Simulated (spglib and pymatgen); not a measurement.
**Sc2Ga8Co in P4/mmm**

Space group P4/mmm (No. 123); a = b = 4.0837 Å, c = 10.6805 Å, α = β = γ = 90.00°

```tsv
atom	site	symmetry	x	y	z
Sc	2g	4mm	0.0000	0.0000	0.3085
Ga	4i	2mm.	0.0000	0.5000	0.1209
Ga	2h	4mm	0.5000	0.5000	0.3060
Ga	2e	mmm.	0.0000	0.5000	0.5000
Co	1a	4/mmm	0.0000	0.0000	0.0000
```

Task: Do the factor-group analysis of the Γ-point phonons.

Result: Point group 4/mmm, 11 atoms in the primitive cell, 33 modes. Γ = 3A1g + B1g + 4Eg + 5A2u + 2B2u + 7Eu. Acoustic: A2u + Eu. IR active: 4A2u + 6Eu. Raman active: 3A1g + B1g + 4Eg. Silent: 2B2u. (Labels as in phonopy's character tables, standard setting.)…

The structure is the DFT-relaxed one (GGA, GGA+U or r2SCAN) of Materials Project entry mp-1206867. By spglib and pymatgen, symprec 0.01 Å.
